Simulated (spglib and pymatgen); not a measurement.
Input:

```cif
data_Ce3Ir9
_chemical_formula_sum 'Ce3 Ir9'
_space_group_name_H-M_alt 'P 1'
_space_group_IT_number 1
_cell_length_a 9.33193
_cell_length_b 9.33193
_cell_length_c 9.33193
_cell_angle_alpha 32.980
_cell_angle_beta 32.980
_cell_angle_gamma 32.980
loop_
_space_group_symop_operation_xyz
  'x, y, z'
loop_
_atom_site_label
_atom_site_type_symbol
_atom_site_fract_x
_atom_site_fract_y
_atom_site_fract_z
_atom_site_occupancy
Ce1 Ce 0.00000 0.00000 0.00000 1
Ce2 Ce 0.86156 0.86156 0.86156 1
Ce3 Ce 0.13844 0.13844 0.13844 1
Ir1 Ir 0.50000 0.50000 0.50000 1
Ir2 Ir 0.66674 0.66674 0.66674 1
Ir3 Ir 0.33326 0.33326 0.33326 1
Ir4 Ir 0.91854 0.41721 0.41721 1
Ir5 Ir 0.08146 0.58278 0.58279 1
Ir6 Ir 0.41721 0.91854 0.41721 1
Ir7 Ir 0.58278 0.08146 0.58279 1
Ir8 Ir 0.41721 0.41721 0.91854 1
Ir9 Ir 0.58278 0.58279 0.08146 1
```

**Question.** What is the symmetry of this crystal? Give space group, standard cell and sites.

**Answer.** Trigonal, point group -3m, Pearson symbol hR12; the primitive cell holds 12 atoms. Sites, in one of the equivalent choices of origin:

Space group R-3m, hexagonal axes (No. 166); a = b = 5.2977 Å, c = 26.4494 Å, α = β = 90.00°, γ = 120.00°

```json
[
 {"atom": "Ce", "site": "3a", "symmetry": "-3m", "x": "0.0000", "y": "0.0000", "z": "0.0000"},
 {"atom": "Ce", "site": "6c", "symmetry": "3m", "x": "0.0000", "y": "0.0000", "z": "0.1384"},
 {"atom": "Ir", "site": "3b", "symmetry": "-3m", "x": "0.0000", "y": "0.0000", "z": "0.5000"},
 {"atom": "Ir", "site": "6c", "symmetry": "3m", "x": "0.0000", "y": "0.0000", "z": "0.3333"},
 {"atom": "Ir", "site": "18h", "symmetry": ".m", "x": "0.5004", "y": "0.0009", "z": "0.0823"}
]
```

Structure: Materials Project mp-31100, relaxed with DFT. Worked out with spglib and pymatgen to 0.01 Å.
